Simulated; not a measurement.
Input file for the program: R-CCSD(T)/aug-cc-pV(T+d)Z on C3H4 (SMILES C=C=C). Files ending in .json are basis or fitting sets from the Basis Set Exchange.

Input for the program:
```yaml
crystal:
  periodic: [false, false, false]
  atoms:
    - {symbol: C, position_ang: [0.14826137, 1.30469170, 3.98983223]}
    - {symbol: C, position_ang: [-0.00942025, 0.02356781, 3.83810522]}
    - {symbol: C, position_ang: [-0.16801960, -1.25731370, 3.67635095]}
    - {symbol: H, position_ang: [0.21526437, 1.96109359, 3.13004488]}
    - {symbol: H, position_ang: [0.21670173, 1.75027480, 4.97562615]}
    - {symbol: H, position_ang: [-1.15623592, -1.69942072, 3.62031427]}
    - {symbol: H, position_ang: [0.68220617, -1.92472364, 3.59448689]}
basis:
  gaussian:
    orbitals: aug-cc-pV_T+d_Z.json
magnetization: {spin_polarized: false}
correlation: {method: ccsd_t, electrons: outside_noble_gas}
scf: {lower_state_search: off}
```

Problem. What total energy does the run end on?

Solution. -116.4408 hartree (reference determinant -115.9071, T1 diagnostic 0.012).

Problem. How many basis functions does it have, and what does it roughly cost on one machine?

Solution. 230 functions; about 2.5 core-minutes (a rough figure).
